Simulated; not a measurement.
# Habitual settings against a tight run: TiGaNi₆ (P1, 8 atoms in the cell)

Self-consistent single point.

```yaml
crystal:
  lattice:
    - [3.56507, 0.00000, 0.00000]
    - [0.00000, 3.56507, 0.00000]
    - [0.00000, 0.00000, 7.04604]
  atoms:
    - { symbol: Ti, position: [0.99861, 0.99947, 0.49938] }
    - { symbol: Ga, position: [0.00946, 0.01192, 0.00496] }
    - { symbol: Ni, position: [0.50838, 0.49508, 0.99663], spin: 2.0 }
    - { symbol: Ni, position: [0.49673, 0.48717, 0.49381], spin: 2.0 }
    - { symbol: Ni, position: [0.48922, 0.00919, 0.25012], spin: 2.0 }
    - { symbol: Ni, position: [0.48192, 0.99915, 0.75571], spin: 2.0 }
    - { symbol: Ni, position: [0.99784, 0.49778, 0.24619], spin: 2.0 }
    - { symbol: Ni, position: [0.01784, 0.50024, 0.75320], spin: 2.0 }
```
(The spins are starting values, not results.)

Computed with LDA (PW92), PAW files made with PBE (plane waves).

Base settings: basis.ecutwfc = 420 eV; kpoints.mp_grid.grid = 5 5 3; hamiltonian.xc = lda; hamiltonian.pseudopotentials = {kind: paw} (the program's default PAW files); magnetization.spin_polarized = true; scf.occupations.method = cold; scf.occupations.width = 0.272 eV.

Tight run (finer mesh or higher cutoff; not a proven limit): basis.ecutwfc: 420 eV → 590 eV; kpoints.mp_grid.grid: 5 5 3 → 7 7 5; scf.convergence.dr2_threshold: default (1e-07 eV) → 1e-09 eV. It gave Fermi level (on the code's own zero) 17.48 eV; pressure -8.22 GPa; largest force (vector length) 0.900 eV/Å; size of the cell's spin moment 0.00 μB.

Quick runs, as changes from the base:
- A: the base itself
- B: kpoints.mp_grid.grid: 5 5 3 → 4 4 4; scf.occupations.method: cold → gaussian; scf.occupations.width: 0.272 eV → 0.2 eV
- C: basis.ecutwfc: 420 eV → 250 eV; kpoints.mp_grid.grid: 5 5 3 → 1 1 1
- D: basis.ecutwfc: 420 eV → 250 eV; kpoints.mp_grid.grid: 5 5 3 → 6 6 6

Energies are extrapolated to zero smearing width, which holds to low order in the width alone.

Dashes: time of C, under 30 s.

The count of work is k-points × plane waves × bands × iterations; it is no time. Core times come from one kind of shared machine and are given to one figure; runs under 30 s give none.

Pressures in the table are the program's without its Pulay estimate, at a fixed set of plane waves; the tight run's value above holds the estimate.

The starting cell comes from a database of computed structures (which also holds hypothetical and non-ambient phases and stackings), without a prior relaxation at this level. Its atoms were displaced at random from the sites of space group no. 123. The starting moments vanished: the run ended non-magnetic, which need not be the lowest state. The program warned that a starting moment was not kept. In the base run, with a pressure of about -8 GPa the cell is away from its equilibrium volume at this level. Without a gap this mesh is coarse (it stands for a supercell whose shortest vector is 18 Å).

```tsv
run	energy less tight (meV/atom)	pressure less tight (GPa)	largest miss in a force vector (eV/Å)	size of the net moment less tight (μB/atom)	count of work / tight	core time / tight (rough)
A	1.9	-0.04	0.015	0.00	0.16	0.2
B	-1.0	0.35	0.014	0.00	0.094	0.10
C	2594.2	-170.30	2.008	0.13	0.0034	–
D	2391.1	-208.16	0.414	0.00	0.16	0.2
```

Among the runs at the tight run's level, the energy misses run from 1.0 to 2594.2 meV/atom.

Left out of this page: 2 runs of the series outside the window shown, repeating another row's setting, or not comparable.

Keys are those of the program.
